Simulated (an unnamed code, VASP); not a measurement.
## TaTe in two plane-wave programs

Wanted: the spread between two codes on one cell, functional and k mesh. The cell is generated by rule, not measured, and may not be a known phase. The cell is taken from a series of runs on this material, whose earlier steps may have relaxed, scaled, displaced or heated it; both programs get it as it stands.

Calculated with the unnamed code; plane waves, with VASP 6.6.1 beside it; PBEsol.

The structure was built from a prototype and need not be the compound's stable phase.

### 1. Starting point

Symmetry: Fm-3m, No. 225, cubic system. Conventional cell: a = 5.630 Å, b = 5.630 Å, c = 5.630 Å, α = 90.00°, β = 90.00°, γ = 90.00°. Nearest to Ta lie 6 Te at 2.82 Å. Te has 6 Ta at 2.82 Å nearest. Farther neighbours and most contacts between anions are not listed.

Structure file:

```cif
data_structure
_symmetry_space_group_name_H-M 'Fm-3m'
_symmetry_Int_Tables_number 225
_cell_length_a 5.6304
_cell_length_b 5.6304
_cell_length_c 5.6304
_cell_angle_alpha 90.000
_cell_angle_beta 90.000
_cell_angle_gamma 90.000
_cell_volume 178.49
loop_
_atom_site_label
_atom_site_type_symbol
_atom_site_symmetry_multiplicity
_atom_site_Wyckoff_symbol
_atom_site_fract_x
_atom_site_fract_y
_atom_site_fract_z
_atom_site_occupancy
Ta1 Ta 4 a 0.00000 0.00000 0.00000 1
Te1 Te 4 b 0.50000 0.00000 0.00000 1
```

### 2. VASP: zone-centre phonons, PBEsol

Second derivatives magnify differences that forces hide, and they need a tight electronic threshold.

Lines of VASP's logs that name or quote its potential files are left out.

INCAR

```
SYSTEM = TaTe
PREC = Accurate
ENCUT = 500
EDIFF = 1E-08
NELM = 120
ISMEAR = 1
SIGMA = 0.2
LREAL = .FALSE.
ALGO = Normal
GGA = PS
NBANDS = 14
LASPH = .TRUE.
LORBIT = 11
LWAVE = .FALSE.
LCHARG = .FALSE.
ISIF = 2
IBRION = 8
GGA_COMPAT = .FALSE.
KPAR = 2
```

POSCAR

```
TaTe
1.0
    0.0000000000      2.8152059548      2.8152059548
    2.8152059548      0.0000000000      2.8152059548
    2.8152059548      2.8152059548      0.0000000000
Ta Te
1 1
Direct
    0.0000000000      0.0000000000      0.0000000000
    0.5000000000      0.5000000000      0.5000000000
```

KPOINTS

```
Automatic mesh
0
Gamma
16 16 16
0 0 0
```

The projector-augmented-wave data sets are Ta_pv and Te (PBE family, release 64).

On the command line:

```
$ mpirun -np 2 vasp_std
```

Numbers of over 12 decimals in the logs are rounded to 6 here.

What it wrote:

```text
[banner, memory and clock lines left out]
running    2 mpi-ranks, on    1 nodes
 distrk:  each k-point on    1 cores,    2 groups
 distr:  one band on    1 cores,    1 groups

 POSCAR found type information on POSCAR TaTe
 POSCAR found :  2 types and       2 ions
|                                                                             |
|               ----> ADVICE to this user running VASP <----                  |
|                                                                             |
|     You enforced a specific xc type in the INCAR file but a different       |
|     [... a line on the potential file left out ...]
|     I HOPE YOU KNOW WHAT YOU ARE DOING!                                     |
|                                                                             |

 LDA part: xc-table for (Slater+PW92), standard interpolation
 POSCAR, INCAR and KPOINTS ok, starting setup
 FFT: planning ... GRIDC
 FFT: planning ... GRID_SOFT
 FFT: planning ... GRID
 WAVECAR not read
 entering main loop
       N       E                     dE             d eps       ncg     rms          rms(c)
DAV:   1     0.942342304193E+02    0.94234E+02   -0.81056E+03  4060   0.104E+03
DAV:   2    -0.120116238283E+02   -0.10625E+03   -0.10224E+03  5260   0.260E+02
DAV:   3    -0.150206022917E+02   -0.30090E+01   -0.29623E+01  5044   0.406E+01
DAV:   4    -0.150537942985E+02   -0.33192E-01   -0.33162E-01  5094   0.471E+00
DAV:   5    -0.150544198664E+02   -0.62557E-03   -0.62542E-03  5258   0.606E-01    0.117E+01
DAV:   6    -0.145876177074E+02    0.46680E+00   -0.12151E+00  4744   0.808E+00    0.540E+00
DAV:   7    -0.145635739220E+02    0.24044E-01   -0.74341E-02  5134   0.191E+00    0.221E+00
DAV:   8    -0.145582979726E+02    0.52759E-02   -0.82504E-03  4564   0.476E-01    0.174E-01
DAV:   9    -0.145582293193E+02    0.68653E-04   -0.42729E-04  5188   0.132E-01    0.962E-02
DAV:  10    -0.145582214248E+02    0.78945E-05   -0.97108E-05  4810   0.769E-02    0.155E-02
DAV:  11    -0.145582195193E+02    0.19056E-05   -0.28147E-06  5176   0.137E-02    0.103E-02
DAV:  12    -0.145582190151E+02    0.50411E-06   -0.16592E-07  5044   0.351E-03    0.868E-04
DAV:  13    -0.145582190902E+02   -0.75097E-07   -0.76582E-09  3838   0.923E-04    0.207E-04
DAV:  14    -0.145582190768E+02    0.13441E-07   -0.73548E-10  2972   0.272E-04    0.506E-05
DAV:  15    -0.145582190728E+02    0.40293E-08   -0.11816E-10  2702   0.967E-05
   1 F= -.14558219E+02 E0= -.14557739E+02  d E =-.143928E-02
 Linear response reoptimize wavefunctions to high precision
DAV:   1    -0.145582190738E+02   -0.10216E-08   -0.29807E-11  2864   0.470E-05
DAV:   2    -0.145582190738E+02   -0.25011E-10   -0.69290E-12  2588   0.196E-05
 Linear response DOF=           2
 Linear response progress:
  Degree of freedom:   1/  2
       N       E                     dE             d eps       ncg     rms          rms(c)
RMM:   1    -0.139196158714E+00   -0.13920E+00    0.14812E+01 10138   0.291E+01
RMM:   2    -0.174505483429E+00   -0.35309E-01   -0.39110E-02 15227   0.169E+00    0.855E-02
RMM:   3    -0.174509159790E+00   -0.36764E-05   -0.24149E-03 18083   0.247E-01    0.479E-02
RMM:   4    -0.174341563248E+00    0.16760E-03   -0.20566E-04 18922   0.857E-02    0.132E-02
RMM:   5    -0.174270579145E+00    0.70984E-04   -0.24437E-05 19824   0.205E-02    0.515E-03
RMM:   6    -0.174221673419E+00    0.48906E-04   -0.44162E-06 18823   0.701E-03    0.660E-04
RMM:   7    -0.174215198235E+00    0.64752E-05   -0.68220E-07 19954   0.232E-03    0.198E-04
RMM:   8    -0.174214545470E+00    0.65277E-06   -0.50084E-07 19910   0.988E-04    0.136E-04
RMM:   9    -0.174214650682E+00   -0.10521E-06   -0.21175E-07 20411   0.492E-04    0.156E-04
RMM:  10    -0.174214456312E+00    0.19437E-06   -0.15571E-07 19158   0.297E-04    0.285E-04
RMM:  11    -0.174215068928E+00   -0.61262E-06   -0.10714E-07 17537   0.216E-04    0.443E-05
RMM:  12    -0.174215121564E+00   -0.52636E-07   -0.43837E-08 20772   0.116E-04    0.191E-05
RMM:  13    -0.174215123872E+00   -0.23083E-08   -0.25544E-08 17897   0.676E-05    0.203E-05
 first order change of Fermi-energy   0.17183E-03
 force on displaced ion       1 direction 1 :  -3.869   0.000   0.000
 Linear response progress:
  Degree of freedom:   2/  2
       N       E                     dE             d eps       ncg     rms          rms(c)
RMM:   1    -0.435731438115E-01   -0.43573E-01    0.59943E-02 22364   0.122E+00
RMM:   2    -0.441288046648E-01   -0.55566E-03   -0.19169E-03 17389   0.252E-01    0.864E-02
RMM:   3    -0.442255165016E-01   -0.96712E-04   -0.28305E-04 16244   0.990E-02    0.495E-02
RMM:   4    -0.444571635995E-01   -0.23165E-03   -0.10452E-04 16967   0.572E-02    0.143E-02
RMM:   5    -0.444905727986E-01   -0.33409E-04   -0.65132E-06 16426   0.192E-02    0.234E-03
RMM:   6    -0.444956105828E-01   -0.50378E-05   -0.44492E-07 18323   0.469E-03    0.119E-03
RMM:   7    -0.444913839011E-01    0.42267E-05   -0.29181E-08 16447   0.126E-03    0.264E-04
RMM:   8    -0.444927685102E-01   -0.13846E-05   -0.78370E-09 16929   0.644E-04    0.123E-04
RMM:   9    -0.444927270066E-01    0.41504E-07    0.36135E-09 17090   0.204E-04    0.634E-05
RMM:  10    -0.444926091271E-01    0.11788E-06    0.31612E-09 18726   0.634E-05    0.334E-05
RMM:  11    -0.444925872896E-01    0.21837E-07   -0.50249E-09 18238   0.183E-05    0.693E-06
RMM:  12    -0.444926056803E-01   -0.18391E-07    0.97132E-09 17618   0.124E-05    0.250E-06
RMM:  13    -0.444926040176E-01    0.16626E-08    0.14608E-08 15388   0.579E-06    0.207E-07
 first order change of Fermi-energy   0.63627E-03
 force on displaced ion       2 direction 1 :  -3.870   0.000   0.000
 Linear response finished
```

OUTCAR, selected parts (step 2):

```text
ion  position               nearest neighbor table
   1  0.000  0.000  0.000-   2 2.82   2 2.82   2 2.82   2 2.82   2 2.82   2 2.82
   2  0.500  0.500  0.500-   1 2.82   1 2.82   1 2.82   1 2.82   1 2.82   1 2.82

  LATTYP: Found a face centered cubic cell.
 ALAT       =     5.6304119096

 Subroutine GETGRP returns: Found 48 space group operations
 (whereof 48 operations were pure point group operations)

The static configuration has the point symmetry O_h .

 Found    145 irreducible k-points:

   k-points           NKPTS =    145   k-points in BZ     NKDIM =    145   number of bands    NBANDS=     14

   dimension x,y,z NGX =    30 NGY =   30 NGZ =   30
   dimension x,y,z NGXF=    60 NGYF=   60 NGZF=   60

   ENCUT  =  500.0 eV  36.75 Ry    6.06 a.u.   7.26  7.26  7.26*2*pi/ulx,y,z

   NELECT =      17.0000    total number of electrons

 k-points in reciprocal lattice and weights: Automatic mesh
   0.00000000  0.00000000  0.00000000       0.000
   0.06250000  0.00000000  0.00000000       0.002
   0.12500000  0.00000000  0.00000000       0.002
   0.18750000  0.00000000  0.00000000       0.002
   0.25000000  0.00000000  0.00000000       0.002
   0.31250000  0.00000000  0.00000000       0.002
   0.37500000  0.00000000  0.00000000       0.002
   0.43750000  0.00000000  0.00000000       0.002
   0.50000000  0.00000000  0.00000000       0.001
[...]
-0.31250000  0.50000000  0.18750000       0.003
  -0.25000000  0.50000000  0.25000000       0.001

 average (electrostatic) potential at core
       1 -34.8784       2 -86.9052

  Total       -0.0710936     -0.0710936     -0.0710936      0.0000000     -0.0000000      0.0000000
  in kB       -2.5525857     -2.5525857     -2.5525857      0.0000000     -0.0000000      0.0000000
  external PRESSURE =      -2.5525857 kB  Pullay stress =       0.0000000 kB

  energy-cutoff  :      500.00
  volume of cell :       44.62
      direct lattice vectors                 reciprocal lattice vectors
     0.000000000  2.815205955  2.815205955    -0.177606899  0.177606899  0.177606899
     2.815205955  0.000000000  2.815205955     0.177606899 -0.177606899  0.177606899
     2.815205955  2.815205955  0.000000000     0.177606899  0.177606899 -0.177606899

 POSITION                                       TOTAL-FORCE (eV/Angst)
 -----------------------------------------------------------------------------------
      0.00000      0.00000      0.00000         0.000000      0.000000      0.000000
      2.81521      2.81521      2.81521        -0.000000      0.000000     -0.000000
 -----------------------------------------------------------------------------------
    total drift:                               -0.000000      0.000000      0.000000

 Eigenvectors and eigenvalues of the dynamical matrix
 ----------------------------------------------------

   1 f  =    3.554960 THz    22.336474 2PiTHz  118.580712 cm-1    14.702128 meV
             X         Y         Z           dx          dy          dz
      0.000000  0.000000  0.000000     0.000000    0.643017    0.000000
      2.815206  2.815206  2.815206     0.000000   -0.765852    0.000000

   2 f  =    3.554960 THz    22.336474 2PiTHz  118.580712 cm-1    14.702128 meV
             X         Y         Z           dx          dy          dz
      0.000000  0.000000  0.000000    -0.643017    0.000000    0.000000
      2.815206  2.815206  2.815206     0.765852    0.000000    0.000000

   3 f  =    3.554960 THz    22.336474 2PiTHz  118.580712 cm-1    14.702128 meV
             X         Y         Z           dx          dy          dz
      0.000000  0.000000  0.000000     0.000000    0.000000   -0.643017
      2.815206  2.815206  2.815206     0.000000    0.000000    0.765852

   4 f/i=    0.000287 THz     0.001803 2PiTHz    0.009574 cm-1     0.001187 meV
             X         Y         Z           dx          dy          dz
      0.000000  0.000000  0.000000     0.765852    0.000000    0.000000
      2.815206  2.815206  2.815206     0.643017    0.000000    0.000000

   5 f/i=    0.000287 THz     0.001803 2PiTHz    0.009574 cm-1     0.001187 meV
             X         Y         Z           dx          dy          dz
      0.000000  0.000000  0.000000     0.000000   -0.765852    0.000000
      2.815206  2.815206  2.815206     0.000000   -0.643017    0.000000

   6 f/i=    0.000287 THz     0.001803 2PiTHz    0.009574 cm-1     0.001187 meV
             X         Y         Z           dx          dy          dz
      0.000000  0.000000  0.000000     0.000000    0.000000    0.765852
      2.815206  2.815206  2.815206     0.000000    0.000000    0.643017

 ELASTIC MODULI CONTR FROM IONIC RELAXATION (kBar)
 Direction    XX          YY          ZZ          XY          YZ          ZX
 --------------------------------------------------------------------------------
 XX           0.0000      0.0000      0.0000      0.0000      0.0000      0.0000
 YY           0.0000      0.0000      0.0000      0.0000      0.0000      0.0000
 ZZ           0.0000      0.0000      0.0000      0.0000      0.0000      0.0000
 XY           0.0000      0.0000      0.0000      0.0000      0.0000      0.0000
 YZ           0.0000      0.0000      0.0000      0.0000      0.0000      0.0000
 ZX           0.0000      0.0000      0.0000      0.0000      0.0000      0.0000
 --------------------------------------------------------------------------------
```

[end of part 1 of 2]

[Lines on the potential files, build, host, timing and source positions are cut from VASP's logs without a mark.]

[Logs are printed without paths, hosts, clocks, repeated set-up lines and the standing remarks that a program may print on its own settings, such as how far it seeks lower states.]

[Hosts, paths, dates, database ids (printed as entryN), source tags and the programs' standing remarks are cut or masked in the printed files.]

[VASP runs that did not converge can be left out without a line of their own.]
